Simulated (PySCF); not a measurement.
Gas-phase reaction: 2 H2SiO + 4 SiF(OH)3 → 3 Si(OH)4 + SiO2 + 2 SiH2F2

Computed with PySCF and rigid-rotor harmonic-oscillator thermochemistry at 1 bar. † marks an energy on the PBE0/def2-TZVP geometry and frequencies; other levels use their own. 6-31G* has spherical d functions here. All species are closed-shell singlets. B3LYP is the form with VWN-RPA correlation. No R ln 2 is added for the mirror-image form of SiF(OH)3. H2SiO, SiF(OH)3: computed as isolated molecules; such fragments, hydroxides, amides, oligomers or adducts are transient or little studied in the gas. The harmonic model lacks anharmonicity and excited electronic states, which grow with temperature; levels with a mode under 35 cm⁻¹ are left out. Internal rotation in SiF(OH)3, Si(OH)4 is treated as a harmonic vibration of one conformer, which makes the entropy rough. Warning, point group unlike the PBE0 one: SiF(OH)3 (B3LYP/6-31G*).

ΔH° and ΔS° at 298 K: B3LYP/6-31G* 5 kJ, -107 J/K; B3LYP/def2-TZVP† -3 kJ, -36 J/K; BLYP/def2-TZVP† -11 kJ, -36 J/K; HF/6-31G* 11 kJ, -74 J/K; HF/def2-TZVP† 13 kJ, -36 J/K.

Q: With the heat capacities included, give log10 K (1 bar) at 600, 800, 1000, 1400, 2000 K from B3LYP/6-31G*, B3LYP/def2-TZVP†, BLYP/def2-TZVP†, HF/6-31G*, HF/def2-TZVP†.

A: 
```tsv
T (K)	B3LYP/6-31G*	B3LYP/def2-TZVP†	BLYP/def2-TZVP†	HF/6-31G*	HF/def2-TZVP†
600	-6.1	-1.7	-1.0	-5.0	-3.1
800	-6.1	-1.8	-1.3	-4.8	-2.9
1000	-6.1	-1.9	-1.4	-4.7	-2.7
1400	-6.0	-1.9	-1.6	-4.6	-2.6
2000	-6.0	-2.0	-1.8	-4.5	-2.4
```
